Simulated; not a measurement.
**Li2MnOF2: paramagnetic NMR shifts**

How far does Mn shift the 7Li, 19F and 17O resonances of Li2MnOF2 at 330 K?

Program: an electronic-structure code. Level of theory: DFT, PBEsol+U, plane-wave PAW, default files (PAW set soft_2), collinear spin, scalar-relativistic. Results are calculated unless marked as measured.

**1. Starting point**

Symmetry: Cmcm, No. 63, orthorhombic system. Conventional cell: a = 10.823 Å, b = 6.002 Å, c = 4.174 Å, α = 90.00°, β = 90.00°, γ = 90.00°. Nearest to Mn lie 3 O at 2.09 to 2.14 Å and 2 F at 2.20 Å. Nearest to F lie 4 Li at 1.96 to 2.09 Å and 1 Mn at 2.20 Å. Nearest to O lie 2 Li at 2.01 Å and 3 Mn at 2.09 to 2.14 Å. Nearest to Li lie 4 F at 1.96 to 2.09 Å and 1 O at 2.01 Å. Farther neighbours and most contacts between anions are not listed. That group holds within 0.01 Å; judged at 0.001 Å it is P2_1/m (No. 11).

The cell is a computed entry of the Materials Project; it need not be the form that is stable at ambient conditions. The atoms were relaxed beforehand at this level of theory at fixed cell, with all moments parallel.

**2. Saturated spin state**

With all Mn moments parallel, the spin density at each nucleus is that of the fully magnetised paramagnet. A Hubbard U holds the open shell closer to the ion than the plain functional does, which changes how much spin reaches the ligands.

input.yaml

```yaml
crystal:
  lattice:
    - [6.0021006004, 0.0, 0.0]
    - [0.0, 4.173674, 0.0]
    - [-2.9990750081, 0.0, 5.4116909793]
  atoms:
    - { symbol: Mn, position: [0.3273971146, 0.75, 0.9999593272], spin: 5.0 }
    - { symbol: Mn, position: [0.6726028854, 0.25, 4.06728e-05], spin: 5.0 }
    - { symbol: F, position: [0.3359890741, 0.75, 0.3590648998] }
    - { symbol: F, position: [0.023127983, 0.25, 0.3590554452] }
    - { symbol: F, position: [0.976872017, 0.75, 0.6409445548] }
    - { symbol: F, position: [0.6640109259, 0.25, 0.6409351002] }
    - { symbol: O, position: [0.3160369863, 0.25, 0.9999431442] }
    - { symbol: O, position: [0.6839630137, 0.75, 5.68558e-05] }
    - { symbol: Li, position: [0.3363889198, 0.25, 0.3340653314] }
    - { symbol: Li, position: [0.9976303053, 0.75, 0.3340538396] }
    - { symbol: Li, position: [0.6636110802, 0.75, 0.6659346686] }
    - { symbol: Li, position: [0.0023696947, 0.25, 0.6659461604] }
magnetization:
  spin_polarized: true
kpoints:
  mp_grid: { grid: [4, 6, 4] }
scf:
  lower_state_search: "off"
  occupations: { method: fermi_dirac, width: 0.02 }
hamiltonian:
  xc: pbesol
  hubbard: [{ species: Mn, l: d, u_eff: 3.9 }]
output:
  efg:
    contact_densities: true
    quadrupole_moments_barn: { Mn: 0.33, O: -0.02558, Li: -0.0401 }
  forces: false
  write_density: true
  write_potential: true
  elf: true
  volumetric_format: npy
```

On the command line:

```bash
> dft run input.yaml --threads 4 --pin off --max-ram 8192MiB --backend cpu --events-out ev --progress --plain --runs-dir out
```

Numbers of over 12 decimals in the logs are rounded to 6 here.

Output:

```text
[a pick of lines, long numbers rounded; other set-up, energy and force rows are left out]
Functional definition: PBEsol
Crystal: 12 atoms, lattice volume = 135.567 Å³
Basis set: ecut = 420 eV, 2649 PW (Γ)
Symmetry: 4 space group operations
Magnetic group: BNS 11.50 (UNI 57), of the structure as read, at distance tolerance 5.1e-5 Å
k-points: 40 of 96
Functional: x = pbesol(κ = 0.804, μ = 0.123457), c = pbesol(β = 0.046)
SCF iter   1: F=—  HF=-12952.613042 eV  |F-HF|=—  |Δ(HF+E_count)|=         —  Δρ=5.56e-1 (↑2.35e-1 ↓5.56e-1)  dr2=1.01e3  dr2_m=5.14e1  M=1.226 μB ∫|m|=1.332 μB  β_m=0.30  ethr=3.10e-3  ⟨swp⟩=6.6  Hψ=19090  notcnv=0  defer=83
preconditioner: auto → Kerker (q_TF=auto, 2.509 Å⁻¹)  [metal: Δε(μ)=0.002 eV  Ē_g=14.489 eV  σ=0.020 eV  W_gap=0.03  n_scr=32 (ndim 8)  ℏωp=24.3 eV  f_vac=0.000  D(μ)=10.41/eV (n_scr^D=124)]
SCF iter   2: F=—  HF=-12890.442782 eV  |F-HF|=—  |Δ(HF+E_count)|=    6.22e1  Δρ=1.04e-1 (↑1.04e-1 ↓8.93e-2)  dr2=2.82e1  dr2_m=2.66e-1  M=10.000 μB ∫|m|=10.001 μB  β_m=0.30  ethr=3.10e-3  ⟨swp⟩=4.8  Hψ=13950  notcnv=0  defer=703
preconditioner: auto → Resta (q_TF=auto, 2.509 Å⁻¹)  ε∞=3.8  [insulator: Δε(μ)=1.064 eV  Ē_g=13.594 eV  σ=0.020 eV  W_gap=1.00  n_scr=32 (ndim 8)  ℏωp=22.6 eV  f_vac=0.000  D(μ)=0.00/eV (n_scr^D=0)  ε∞_Penn≈3.8]
SCF iter   3: F=—  HF=-12883.492944 eV  |F-HF|=—  |Δ(HF+E_count)|=    6.95e0  Δρ=5.06e-2 (↑4.84e-2 ↓5.06e-2)  dr2=7.85e0  dr2_m=8.32e-2  M=10.000 μB ∫|m|=10.001 μB  β_m=0.30  ethr=3.10e-3  ⟨swp⟩=4.0  Hψ=10130  notcnv=0  defer=654
SCF iter   4: F=—  HF=-12882.091411 eV  |F-HF|=—  |Δ(HF+E_count)|=    1.40e0  Δρ=2.73e-2 (↑1.96e-2 ↓2.73e-2)  dr2=2.23e0  dr2_m=1.13e-1  M=10.000 μB ∫|m|=10.001 μB  β_m=0.43  ethr=3.10e-3  ⟨swp⟩=2.7  Hψ=9530  notcnv=0  defer=674
SCF iter   5: F=—  HF=-12882.243860 eV  |F-HF|=—  |Δ(HF+E_count)|=   1.52e-1  Δρ=1.09e-2 (↑7.69e-3 ↓1.09e-2)  dr2=5.69e-1  dr2_m=4.12e-2  M=10.000 μB ∫|m|=10.004 μB  β_m=0.69  ethr=2.72e-3  ⟨swp⟩=3.0  Hψ=8045  notcnv=0  defer=674
SCF iter   6: F=—  HF=-12882.342472 eV  |F-HF|=—  |Δ(HF+E_count)|=   9.86e-2  Δρ=4.62e-3 (↑4.62e-3 ↓3.60e-3)  dr2=6.30e-2  dr2_m=1.70e-3  M=10.000 μB ∫|m|=10.011 μB  β_m=0.69  ethr=6.94e-4  ⟨swp⟩=3.5  Hψ=8733  notcnv=0  defer=661
SCF iter   7: F=—  HF=-12882.338637 eV  |F-HF|=—  |Δ(HF+E_count)|=   3.84e-3  Δρ=1.74e-3 (↑1.52e-3 ↓1.74e-3)  dr2=1.44e-2  dr2_m=1.57e-4  M=10.000 μB ∫|m|=10.011 μB  β_m=0.69  ethr=7.69e-5  ⟨swp⟩=2.0  Hψ=8028  notcnv=0  defer=661
SCF iter   8: F=—  HF=-12882.340483 eV  |F-HF|=—  |Δ(HF+E_count)|=   1.85e-3  Δρ=6.39e-4 (↑6.39e-4 ↓6.31e-4)  dr2=2.41e-3  dr2_m=2.29e-5  M=10.000 μB ∫|m|=10.011 μB  β_m=0.79  ethr=1.76e-5  ⟨swp⟩=2.8  Hψ=6862  notcnv=0  defer=661
SCF iter   9: F=—  HF=-12882.341584 eV  |F-HF|=—  |Δ(HF+E_count)|=   1.10e-3  Δρ=4.81e-4 (↑4.81e-4 ↓3.90e-4)  dr2=7.01e-4  dr2_m=2.13e-5  M=10.000 μB ∫|m|=10.011 μB  β_m=0.72  ethr=2.94e-6  ⟨swp⟩=2.2  Hψ=7805  notcnv=0  defer=661
SCF iter  10: F=—  HF=-12882.341724 eV  |F-HF|=—  |Δ(HF+E_count)|=   1.39e-4  Δρ=1.13e-4 (↑1.13e-4 ↓5.10e-5)  dr2=2.27e-5  dr2_m=3.16e-6  M=10.000 μB ∫|m|=10.011 μB  β_m=0.86  ethr=8.55e-7  ⟨swp⟩=2.0  Hψ=6475  notcnv=0  defer=661
SCF iter  11: F=—  HF=-12882.341742 eV  |F-HF|=—  |Δ(HF+E_count)|=   1.79e-5  Δρ=2.25e-5 (↑2.25e-5 ↓1.22e-5)  dr2=1.43e-6  dr2_m=7.52e-8  M=10.000 μB ∫|m|=10.011 μB  β_m=0.93  ethr=2.77e-8  ⟨swp⟩=2.0  Hψ=6472  notcnv=0  defer=661
iter 12 met the thresholds in force, and the SCF goes on: an eigenvalue changes by 0.54 meV, over its tolerance of 0.50 meV (output.eigenvalues, Limitations)
SCF iter  12: F=-12882.341743 eV  HF=-12882.341743 eV  |F-HF|=4.72e-8  |Δ(HF+E_count)|=   1.55e-6  Δρ=5.88e-6 (↑5.88e-6 ↓2.69e-6)  dr2=7.89e-8  dr2_m=7.10e-9  M=10.000 μB ∫|m|=10.011 μB  β_m=0.96  ethr=1.22e-10  ⟨swp⟩=11.9  Hψ=23989  notcnv=0
iter 13 met the thresholds in force, and the SCF goes on: an eigenvalue changes by 0.12 meV, over its tolerance of 0.07 meV (output.eigenvalues, Limitations)
SCF iter  13: F=-12882.341743 eV  HF=-12882.341743 eV  |F-HF|=4.11e-9  |Δ(HF+E_count)|=   7.01e-8  Δρ=2.07e-6 (↑2.07e-6 ↓1.09e-6)  dr2=9.01e-9  dr2_m=6.30e-10  M=10.000 μB ∫|m|=10.011 μB  β_m=1.00  ethr=9.62e-11  ⟨swp⟩=1.5  Hψ=11620  notcnv=0
SCF iter  14: F=-12882.341743 eV  HF=-12882.341743 eV  |F-HF|=2.56e-8  |Δ(HF+E_count)|=   9.02e-9  Δρ=3.38e-6 (↑3.38e-6 ↓1.85e-6)  dr2=2.43e-8  dr2_m=1.25e-9  M=10.000 μB ∫|m|=10.011 μB  ethr=1.10e-11  ⟨swp⟩=1.6  Hψ=13413  notcnv=0
SCF 1 converged in 14 iterations: F = -12882.341743 eV  dr2 = 2.43e-8
SCF converged after 14 iterations
an eigenvalue changed by more than its tolerance at an iteration that met the thresholds in force, so the SCF went on 2 times, its first undamped step at iteration 13: the last check found none over its tolerance
Magnetization: 10.0000 μB (46.0000 up, 36.0000 down)
Absolute magnetization: 10.0112 μB (∫|ρ↑−ρ↓|, with the PAW one-centre terms)
Per-site moments (μB) at R_I (Å): [(4.111141, 0.861279), (4.111141, 0.861279), (0.027580, 0.808719), (0.027547, 0.808435), (0.027547, 0.808435), (0.027580, 0.808719), (0.085114, 0.829437), (0.085114, 0.829437), (0.00131773, 0.808435), (0.00132144, 0.808719), (0.00131773, 0.808435), (0.00132144, 0.808719)]
Free energy (F): -12882.341743 eV
Fermi energy:    6.296824 eV
--- PAW observables at the nuclei: V_zz in 10²¹ V/m², potentials from the cell's mean, atoms counted from 1 ---
  atom   1  Mn V_zz =    -7.433144   η = 0.6183   by run symmetry: allowed   C_q = -59.3118 MHz
            electrostatic potential = -3024.601542 V   contact ρ = 87576.904299 e/Å³   contact ρ_s (e/Å³): all electrons -2.638083, valence +7.187931
  atom   2  Mn V_zz =    -7.433144   η = 0.6183   by run symmetry: allowed   C_q = -59.3118 MHz
            electrostatic potential = -3024.601542 V   contact ρ = 87576.904299 e/Å³   contact ρ_s (e/Å³): all electrons -2.638083, valence +7.187931
  atom   3  F  V_zz =    +2.204513   η = 0.2142   by run symmetry: allowed
            electrostatic potential = -735.244490 V   contact ρ = 3108.759739 e/Å³   contact ρ_s (e/Å³): all electrons +0.487080, valence +0.566903
  atom   4  F  V_zz =    +2.204140   η = 0.2129   by run symmetry: allowed
            electrostatic potential = -735.244225 V   contact ρ = 3108.758832 e/Å³   contact ρ_s (e/Å³): all electrons +0.486977, valence +0.566739
  atom   5  F  V_zz =    +2.204140   η = 0.2129   by run symmetry: allowed
            electrostatic potential = -735.244225 V   contact ρ = 3108.758832 e/Å³   contact ρ_s (e/Å³): all electrons +0.486977, valence +0.566739
  atom   6  F  V_zz =    +2.204513   η = 0.2142   by run symmetry: allowed
            electrostatic potential = -735.244490 V   contact ρ = 3108.759739 e/Å³   contact ρ_s (e/Å³): all electrons +0.487080, valence +0.566903
  atom   7  O  V_zz =    +3.157795   η = 0.9434   by run symmetry: allowed   C_q = -1.9532 MHz
            electrostatic potential = -619.821403 V   contact ρ = 2142.812247 e/Å³   contact ρ_s (e/Å³): all electrons +0.874516, valence +1.005957
  atom   8  O  V_zz =    +3.157795   η = 0.9434   by run symmetry: allowed   C_q = -1.9532 MHz
            electrostatic potential = -619.821403 V   contact ρ = 2142.812247 e/Å³   contact ρ_s (e/Å³): all electrons +0.874516, valence +1.005957
  atom   9  Li V_zz =    -0.111026   η = 0.3975   by run symmetry: allowed   C_q = +0.1077 MHz
            electrostatic potential = -167.284335 V   contact ρ = 92.966603 e/Å³   contact ρ_s (e/Å³): all electrons +0.008977, valence +0.009006
  atom  10  Li V_zz =    -0.111297   η = 0.3951   by run symmetry: allowed   C_q = +0.1079 MHz
            electrostatic potential = -167.284052 V   contact ρ = 92.966606 e/Å³   contact ρ_s (e/Å³): all electrons +0.008982, valence +0.009011
  atom  11  Li V_zz =    -0.111026   η = 0.3975   by run symmetry: allowed   C_q = +0.1077 MHz
            electrostatic potential = -167.284335 V   contact ρ = 92.966603 e/Å³   contact ρ_s (e/Å³): all electrons +0.008977, valence +0.009006
  atom  12  Li V_zz =    -0.111297   η = 0.3951   by run symmetry: allowed   C_q = +0.1079 MHz
            electrostatic potential = -167.284052 V   contact ρ = 92.966606 e/Å³   contact ρ_s (e/Å³): all electrons +0.008982, valence +0.009011
--- Band table (eV; the first three rows and the last of 80) ---
  k-point 0 ↑: bands = ["-75.1934", "-75.1877", "-44.1690", "-44.1632", "-44.1131", "-44.0824", "-43.9789", "-43.9475", "-38.5268", "-38.5066", "-38.5062", "-38.4954", "-18.1235", "-17.9026", "-17.8936", "-17.7224", "-12.0625", "-11.7948", "-0.8112", "-0.7936", "-0.7677", "-0.4112", "-0.3460", "-0.3334", "-0.0396", "0.0022", "0.0325", "0.4388", "0.5939", "0.6217", "0.7268", "0.8835", "1.2132", "1.3854", "1.6120", "1.8828", "1.9443", "2.1461", "2.2010", "2.4837", "2.8811", "2.8871", "3.3453", "3.4013", "3.4343", "4.2770", "6.9964", "11.4931", "11.6678", "11.6959", "13.8821", "14.4688", "14.7039", "14.9862", "16.0394", "16.1632", "16.3310", "16.8429"]
  k-point 1 ↑: bands = ["-75.1933", "-75.1877", "-44.1691", "-44.1632", "-44.1131", "-44.0824", "-43.9789", "-43.9475", "-38.5263", "-38.5070", "-38.5069", "-38.4947", "-18.1139", "-17.9109", "-17.9017", "-17.7136", "-12.0631", "-11.7944", "-1.0320", "-0.8441", "-0.8114", "-0.3588", "-0.3351", "-0.1553", "-0.0043", "0.0546", "0.0851", "0.2231", "0.6293", "0.7156", "0.7890", "0.8611", "1.2651", "1.3519", "1.5827", "1.7561", "2.0587", "2.2265", "2.2657", "2.5152", "2.8670", "2.8979", "3.2904", "3.3304", "3.4029", "4.2742", "7.4221", "10.7198", "11.3566", "11.4260", "14.1110", "14.8345", "14.9884", "15.4271", "15.6734", "16.0480", "16.2726", "16.3814"]
  k-point 2 ↑: bands = ["-75.1933", "-75.1876", "-44.1691", "-44.1632", "-44.1131", "-44.0824", "-43.9789", "-43.9475", "-38.5258", "-38.5075", "-38.5074", "-38.4941", "-18.1035", "-17.9199", "-17.9092", "-17.7056", "-12.0638", "-11.7941", "-1.1666", "-0.8743", "-0.8514", "-0.3499", "-0.3490", "0.0269", "0.0648", "0.0779", "0.0799", "0.0853", "0.6392", "0.7027", "0.8453", "0.9196", "1.3004", "1.3347", "1.5541", "1.6893", "2.1132", "2.2502", "2.3765", "2.5433", "2.8549", "2.9208", "3.1494", "3.3107", "3.4043", "4.2710", "8.0520", "9.7592", "11.1705", "11.2165", "14.8983", "14.9095", "14.9966", "15.1169", "15.4458", "15.8471", "15.9174", "16.6901"]
  k-point 39 ↓: bands = ["-70.2405", "-70.2405", "-39.3022", "-39.3022", "-39.2487", "-39.2487", "-39.0916", "-39.0916", "-38.5057", "-38.5057", "-38.5049", "-38.5049", "-17.8656", "-17.8656", "-17.8484", "-17.8484", "-11.4089", "-11.4089", "-0.4097", "-0.4097", "-0.2931", "-0.2931", "-0.0250", "-0.0250", "0.2995", "0.2995", "0.8884", "0.8884", "0.9623", "0.9623", "1.4421", "1.4421", "2.6809", "2.6809", "2.8248", "2.8248", "9.5655", "9.5655", "9.8106", "9.8106", "10.2046", "10.2046", "10.2506", "10.2506", "10.3570", "10.3570", "11.5036", "11.5036", "11.8636", "11.8636", "12.4686", "12.4686", "15.7660", "15.7660", "16.4970", "16.4970", "16.6552", "16.6552"]
Occupation matrices written to <dir>
```

The job ended after 24 s (4 threads of Arm Neoverse V1, shared host; peak memory 0.95 GiB).

The cell holds 10.00 μB on 2 Mn, so S = 2.50. The contact field is B = (2μ₀/3) μB ρ_s, 7.769 T for 1 e/Å³, and A_iso = γB/(2πS) sums over all ions. The valence part leaves out the polarisation of the shells that the files keep in the core (H has none; for Li and Na most or all inner electrons count as valence):

| site | atom | atoms in cell | links to Mn | field (T) | valence part (T) | A_iso (MHz) |
| --- | --- | --- | --- | --- | --- | --- |
| Li | 9 | 4 | 5 Mn through links of 86 to 91° (4) and 114 to 120° (3) | 0.0697 | 0.0700 | 0.462 |
| F | 3 | 4 | bonded to 1 Mn at 2.20 Å | 3.78 | 4.40 | 60.7 |
| O | 7 | 2 | bonded to 3 Mn at 2.09 to 2.14 Å | 6.79 | 7.82 | -15.7 |

Spin density in the ab plane of the conventional cell at fractional z = 0.250, with atoms of Mn and F and O and Li within 0.2 Å of it.

Ten even steps from '0' (0.0 e/Å³) to '9' (7.4 e/Å³), each cell a mean:
```
000000000000000000000000000000
000000000000003410000000000000
000000000000017930000000000000
000000000000003520000000000000
000000000000000000000000000000
000000000000000000000000000000
000000000000000000000000000000
000000000000000000000000000000
000000000000000000000000000000
410000000000000000000000000003
930000000000000000000000000017
520000000000000000000000000003
000000000000000000000000000000
000000000000000000000000000000
000000000000000000000000000000
000000000000000000000000000000
```
Columns run along a (10.8 Å), rows up along b (6.0 Å), edges of the conventional cell, whose origin can differ from the input's. Atoms in or near the plane, at fractional coordinates: Mn at (0.00, 0.33), Mn at (0.50, 0.83), F at (0.82, 0.16), F at (0.32, 0.66), F at (0.68, 0.66), F at (0.18, 0.16), O at (0.50, 0.18), O at (0.00, 0.68), Li at (0.83, 0.83), Li at (0.33, 0.33), Li at (0.67, 0.33), Li at (0.17, 0.83).

[end of part 1 of 2]

[Logs are printed without paths, hosts, clocks, repeated set-up lines and the standing remarks that a program may print on its own settings, such as how far it seeks lower states.]

[Hosts, paths, dates, database ids (printed as entryN), source tags and the programs' standing remarks are cut or masked in the printed files.]
